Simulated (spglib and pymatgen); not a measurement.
Space group P-1 (No. 2); a = 6.7059 Å, b = 7.2863 Å, c = 9.8454 Å, α = 109.17°, β = 90.85°, γ = 116.26°

```json
[
 {"atom": "Nb", "site": "2i", "symmetry": "1", "x": "0.1049", "y": "0.2195", "z": "0.7216"},
 {"atom": "Br", "site": "2i", "symmetry": "1", "x": "0.1210", "y": "0.6237", "z": "0.3516"},
 {"atom": "Br", "site": "2i", "symmetry": "1", "x": "0.2392", "y": "0.1822", "z": "0.4561"},
 {"atom": "Br", "site": "2i", "symmetry": "1", "x": "0.5561", "y": "0.4244", "z": "0.1701"},
 {"atom": "Br", "site": "2i", "symmetry": "1", "x": "0.3033", "y": "0.0097", "z": "0.7472"},
 {"atom": "Br", "site": "2i", "symmetry": "1", "x": "0.0739", "y": "0.8157", "z": "0.0681"}
]
```

Task: List all atoms of the conventional cell.

Result: 12 atoms, in fractional coordinates:

```csv
atom,x,y,z
Nb,0.1049,0.2195,0.7216
Nb,0.8951,0.7805,0.2784
Br,0.1210,0.6237,0.3516
Br,0.8790,0.3763,0.6484
Br,0.2392,0.1822,0.4561
Br,0.7608,0.8178,0.5439
Br,0.4439,0.5756,0.8299
Br,0.5561,0.4244,0.1701
Br,0.3033,0.0097,0.7472
Br,0.6967,0.9903,0.2528
Br,0.0739,0.8157,0.0681
Br,0.9261,0.1843,0.9319
```

Coordinates from mp-568245 of the Materials Project (computed, not measured). By spglib and pymatgen, symprec 0.01 Å.
